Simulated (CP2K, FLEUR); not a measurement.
A CP2K input for a self-consistent single point of ScIr2 (P1, 6 atoms in the cell) (DFT LDA (Pade form), GPW, DZVP-MOLOPT-SR-GTH basis, GTH-PADE potentials (GTH_POTENTIALS)):

```
&GLOBAL
  PROJECT run
  RUN_TYPE ENERGY_FORCE
  PRINT_LEVEL LOW
&END GLOBAL
&FORCE_EVAL
  METHOD Quickstep
  STRESS_TENSOR ANALYTICAL
  &DFT
    BASIS_SET_FILE_NAME BASIS_MOLOPT
    POTENTIAL_FILE_NAME GTH_POTENTIALS
    &QS
      METHOD GPW
      EPS_DEFAULT 1E-11
    &END QS
    &MGRID
      CUTOFF 600
      REL_CUTOFF 50
      NGRIDS 5
    &END MGRID
    &SCF
      SCF_GUESS ATOMIC
      EPS_SCF 1E-7
      MAX_SCF 100
      ADDED_MOS 15
      &DIAGONALIZATION
        ALGORITHM STANDARD
      &END DIAGONALIZATION
      &MIXING
        METHOD BROYDEN_MIXING
        ALPHA 0.3
        NBUFFER 10
        BETA 1.5
      &END MIXING
      &SMEAR ON
        METHOD FERMI_DIRAC
        ELECTRONIC_TEMPERATURE [K] 1160.45
      &END SMEAR
    &END SCF
    &KPOINTS
      SCHEME MONKHORST-PACK 4 4 4
      GAMMA_CENTERED T
    &END KPOINTS
    &XC
      &XC_FUNCTIONAL PADE
      &END XC_FUNCTIONAL
    &END XC
    &PRINT
      &MO
        EIGENVALUES T
        OCCUPATION_NUMBERS T
        NDIGITS 8
        FILENAME mo
        &EACH
          QS_SCF 0
        &END EACH
        ADD_LAST NUMERIC
      &END MO
      &MULLIKEN OFF
      &END MULLIKEN
    &END PRINT
  &END DFT
  &SUBSYS
    &CELL
      ABC 5.21383800 5.21383786 5.21383797
      ALPHA_BETA_GAMMA 60.00000376 59.99999981 59.99999913
      PERIODIC XYZ
    &END CELL
    &COORD
      Sc       7.82696668     4.49748627     3.20129511
      Sc       5.24198490     3.01681340     2.14378085
      Ir       2.60400186     3.00310803     0.51096040
      Ir       1.26223108     0.78731002     0.52204159
      Ir       3.91333996     0.75555080     0.52331020
      Ir       2.61374652     1.48567873     2.67704410
    &END COORD
    &KIND Sc
      BASIS_SET DZVP-MOLOPT-SR-GTH-q11
      POTENTIAL GTH-PADE-q11
    &END KIND
    &KIND Ir
      BASIS_SET DZVP-MOLOPT-SR-GTH-q17
      POTENTIAL GTH-PADE-q17
    &END KIND
  &END SUBSYS
  &PRINT
    &FORCES ON
    &END FORCES
    &STRESS_TENSOR ON
    &END STRESS_TENSOR
  &END PRINT
&END FORCE_EVAL
```

Q: Give the FLEUR input for the same structure, mesh, smearing and functional.

A: This is the input that was run; spellings and numerical settings could be chosen otherwise.

Input of the input generator:

```
ScIr2 crystal
&input film=f /
0.0000000000 3.6867400000 3.6867400000
3.6867400000 0.0000000000 3.6867400000
3.6867400000 3.6867400000 0.0000000000
1.8897261246
1.0 1.0 1.0

6
21 0.7525010000 0.7453870000 0.7519930000
21 0.5034740000 0.5002690000 0.5035800000
77 0.1268850000 0.6250850000 0.1200260000
77 0.1140340000 0.1334880000 0.1226290000
77 0.6259270000 0.1263550000 0.1229270000
77 0.1271790000 0.1194160000 0.6288450000

&comp jspins=1 /
&exco xctyp='pz' /
&kpt div1=4 div2=4 div3=4 gamma=t /
&end /
```

```xml
<?xml version="1.0" encoding="UTF-8" standalone="no"?>
<fleurInput fleurInputVersion="0.39">
   <comment>
      ScIr2 crystal                                                                                       
   </comment>
   <calculationSetup>
      <cutoffs Kmax="3.8" Gmax="11.4" GmaxXC="11.4" numbands="0"/>
      <scfLoop itmax="80" minDistance="0.00001" maxIterBroyd="40" imix="Anderson" alpha="0.05" precondParam="0.0" spinf="2.0"/>
      <coreElectrons ctail="T" frcor="F" kcrel="0" coretail_lmax="0"/>
      <xcFunctional name="pz" relativisticCorrections="F"/>
      <magnetism jspins="1"/>
      <soc l_soc="F" theta="0.0" phi="0.0" spav="F"/>
      <expertModes spex="0" secvar="F"/>
      <geometryOptimization l_f="T" forcealpha="1.0" forcemix="BFGS" epsdisp="0.00001" epsforce="0.00001"/>
      <ldaU l_linMix="F" mixParam="0.05" spinf="1.0"/>
   </calculationSetup>
   <cell>
      <bzIntegration valenceElectrons="82.0" mode="hist" fermiSmearingEnergy="0.00367493">
         <kPointListSelection listName="default-1"/>
         <!-- k-points included here -->
         <xi:include xmlns:xi="http://www.w3.org/2001/XInclude" href="kpts.xml"> </xi:include>
      </bzIntegration>
      <!-- symmetry operations included here -->
      <xi:include xmlns:xi="http://www.w3.org/2001/XInclude" href="sym.xml"> </xi:include>
      <bulkLattice scale="1.0">
         <bravaisMatrix>
            <row-1>    0.0000000000000000     6.9669288926078030     6.9669288926078030</row-1>
            <row-2>    6.9669288926078030     0.0000000000000000     6.9669288926078030</row-2>
            <row-3>    6.9669288926078030     6.9669288926078030     0.0000000000000000</row-3>
         </bravaisMatrix>
      </bulkLattice>
   </cell>
   <atomSpecies>
      <species name="Scandium (Sc)" element="Sc" atomicNumber="21">
         <mtSphere radius="2.68" gridPoints="925" logIncrement="0.013"/>
         <atomicCutoffs lmax="10" lnonsphr="8"/>
         <electronConfig flipSpins="F">
            <coreConfig>(1s1/2) (2s1/2) (2p1/2) (2p3/2)</coreConfig>
            <valenceConfig>(3s1/2) (3p1/2) (3p3/2) (4s1/2) (3d3/2) (3d5/2)</valenceConfig>
            <stateOccupation state="(3d3/2)" spinUp="0.2" spinDown="0.2"/>
            <stateOccupation state="(3d5/2)" spinUp="0.3" spinDown="0.3"/>
         </electronConfig>
         <energyParameters s="4" p="4" d="3" f="4"/>
         <lo type="SCLO" l="0" n="3" eDeriv="0"/>
         <lo type="SCLO" l="1" n="3" eDeriv="0"/>
      </species>
      <species name="Iridium (Ir)" element="Ir" atomicNumber="77">
         <mtSphere radius="2.26" gridPoints="781" logIncrement="0.017"/>
         <atomicCutoffs lmax="8" lnonsphr="6"/>
         <electronConfig flipSpins="F">
            <coreConfig>(1s1/2) (2s1/2) (2p1/2) (2p3/2) (3s1/2) (3p1/2) (3p3/2) (4s1/2) (3d3/2) (3d5/2) (4p1/2) (4p3/2) (5s1/2) (4d3/2) (4d5/2) (4f5/2) (4f7/2)</coreConfig>
            <valenceConfig>(5p1/2) (5p3/2) (6s1/2) (5d3/2) (5d5/2)</valenceConfig>
            <stateOccupation state="(5d3/2)" spinUp="1.4" spinDown="1.4"/>
            <stateOccupation state="(5d5/2)" spinUp="2.1" spinDown="2.1"/>
         </electronConfig>
         <energyParameters s="6" p="6" d="5" f="5"/>
         <lo type="SCLO" l="1" n="5" eDeriv="0"/>
      </species>
   </atomSpecies>
   <atomGroups>
      <atomGroup species="Scandium (Sc)">
         <relPos label="                   1">-.2474990000 -.2546130000 -.2480070000</relPos>
         <force calculate="T" relaxXYZ="TTT"/>
      </atomGroup>
      <atomGroup species="Scandium (Sc)">
         <relPos label="                   2">-.4965260000 -.4997310000 -.4964200000</relPos>
         <force calculate="T" relaxXYZ="TTT"/>
      </atomGroup>
      <atomGroup species="Iridium (Ir)">
         <relPos label="                   3">.1268850000 -.3749150000 .1200260000</relPos>
         <force calculate="T" relaxXYZ="TTT"/>
      </atomGroup>
      <atomGroup species="Iridium (Ir)">
         <relPos label="                   4">.1140340000 .1334880000 .1226290000</relPos>
         <force calculate="T" relaxXYZ="TTT"/>
      </atomGroup>
      <atomGroup species="Iridium (Ir)">
         <relPos label="                   5">-.3740730000 .1263550000 .1229270000</relPos>
         <force calculate="T" relaxXYZ="TTT"/>
      </atomGroup>
      <atomGroup species="Iridium (Ir)">
         <relPos label="                   6">.1271790000 .1194160000 -.3711550000</relPos>
         <force calculate="T" relaxXYZ="TTT"/>
      </atomGroup>
   </atomGroups>
   <output dos="F" band="F" slice="F">
      <checks vchk="F" cdinf="F"/>
      <bandDOS minEnergy="-.5*Htr" maxEnergy="0.5*Htr" sigma="0.015" storeEVData="T"/>
      <vacuumDOS vacdos="F" integ="F" star="F" nstars="0" locx1="0.0" locy1="0.0" locx2="0.0" locy2="0.0" nstm="0" tworkf="0.0"/>
      <unfoldingBand unfoldBand="F" supercellX="1" supercellY="1" supercellZ="1"/>
      <plotting iplot="0" polar="F">
         <plot TwoD="T" vec1="  1.0  0.0  0.0" vec2="  0.0  1.0  0.0" vec3="  0.0  0.0  1.0" zero="  0.0  0.0  0.0" file="plot"/>
      </plotting>
      <chargeDensitySlicing numkpt="0" minEigenval="0.0" maxEigenval="0.0" nnne="0" pallst="F"/>
      <specialOutput eonly="F"/>
      <magneticCircularDichroism mcd="F" energyLo="-10.0" energyUp="0.0"/>
   </output>
  <!-- We include the file relax.xml here to enable relaxations (see documentation) -->
  <xi:include xmlns:xi="http://www.w3.org/2001/XInclude" href="relax.xml"> <xi:fallback/> </xi:include>
</fleurInput>
```

Basis settings and potentials, where a program has them, do not carry over. This input uses DFT, LDA (Perdew-Zunger), all-electron FLAPW (FLEUR), scalar-relativistic valence. LDA parametrisations can differ slightly between programs.

The starting cell comes from a database of computed structures (which also holds hypothetical and non-ambient phases and stackings), without a prior relaxation at this level. Its atoms were displaced at random from the sites of space group no. 227.
